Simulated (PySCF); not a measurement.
Gas-phase reaction: 2 Ti(OH)4 + 3 Cl2 = 2 TiCl3OH + 3 H2 + 3 O2

Computed with PySCF and rigid-rotor harmonic-oscillator thermochemistry at 1 bar. † marks an energy on the PBE0/def2-TZVP geometry and frequencies. MP2 and CCSD(T) freeze the core. Open shells (unrestricted): O2 (multiplicity 3); the rest are closed-shell singlets. B3LYP is the form with VWN-RPA correlation. Ti(OH)4, TiCl3OH: computed as isolated molecules; such fragments, hydroxides, amides, oligomers or adducts are transient or little studied in the gas. MP2 isn't extrapolated to the basis-set limit; its ΔH°(298 K) is 551.4 kJ in def2-SVP and 712.0 kJ in def2-TZVPP. CCSD(T) isn't extrapolated to the basis-set limit. The harmonic model lacks anharmonicity and excited electronic states, which grow with temperature; levels with a mode under 35 cm⁻¹ are left out. Soft modes under 120 cm⁻¹ make the harmonic entropy rough for TiCl3OH. Warning, large T1 diagnostic: Ti(OH)4, TiCl3OH (CCSD(T)/def2-SVP†).

ΔH° and ΔS° at 298 K: B3LYP/def2-TZVP† 646 kJ, 375 J/K; BLYP/def2-TZVP† 604 kJ, 375 J/K; CCSD(T)/def2-SVP† 555 kJ, 375 J/K; MP2/def2-TZVPP† 712 kJ, 375 J/K; PBE/def2-TZVP† 624 kJ, 375 J/K.

With the heat capacities included, give log10 K (1 bar) at 600, 800, 1000, 1200, 1800 K from B3LYP/def2-TZVP†, BLYP/def2-TZVP†, CCSD(T)/def2-SVP†, MP2/def2-TZVPP†, PBE/def2-TZVP†.


| T (K) | B3LYP/def2-TZVP† | BLYP/def2-TZVP† | CCSD(T)/def2-SVP† | MP2/def2-TZVPP† | PBE/def2-TZVP† |
|---|---|---|---|---|---|
| 600 | -36.6 | -33.0 | -28.7 | -42.3 | -34.7 |
| 800 | -22.5 | -19.9 | -16.6 | -26.9 | -21.1 |
| 1000 | -14.2 | -12.0 | -9.5 | -17.6 | -13.1 |
| 1200 | -8.6 | -6.8 | -4.7 | -11.5 | -7.7 |
| 1800 | 0.5 | 1.7 | 3.1 | -1.4 | 1.1 |
